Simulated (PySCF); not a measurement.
Homolysis of single bonds, series SiH2(OH)-X. Gas-phase values, no solvent. One relaxed conformer stands for each flexible species; it need not be the lowest. Strings in code marks are SMILES.

Method: B3LYP-D3(BJ)/def2-TZVP // PBE0-D4/def2-TZVP in PySCF 2.14.0. B3LYP has the VWN-RPA correlation part, as in Gaussian. 

```csv
species,highest occupied spin orbital (eV)
whole molecule (`[SiH3]O`),–
whole molecule (`O[SiH2]C` (C–Si–O–H torsion 70°)),–
radical fragment (`F[SiH2]`),-6.27
whole molecule (`[SiH2](O)Br` (H–O–Si–Br torsion 59°)),–
radical fragment (`[SiH2]I`),-6.14
"whole molecule (`O[SiH2]O` (H–O–Si–O torsion -66°, O–Si–O–H torsion -66°))",–
"whole molecule (`CO[SiH2]O` (C–O–Si–O torsion 66°, O–Si–O–H torsion 69°))",–
"whole molecule (`O=C[SiH2]O` (O–C–Si–O torsion 0°, C–Si–O–H torsion 0°))",–
radical fragment (`[CH]=O`),-6.14
"whole molecule (`O[SiH2]C(=O)C` (O–C–Si–O torsion 0°, C–Si–O–H torsion 0°))",–
"radical fragment (`[C]([SiH2]O)=O` (O–C–Si–O torsion 145°, C–Si–O–H torsion 45°))",[?]
radical fragment (`[S][SiH2]O` (H–O–Si–S torsion 49°)),-7.35
```

**Question.** What belongs in the gaps?

**Answer.** 
- radical fragment (`[C]([SiH2]O)=O` (O–C–Si–O torsion 145°, C–Si–O–H torsion 45°)), highest occupied spin orbital (eV): -5.15
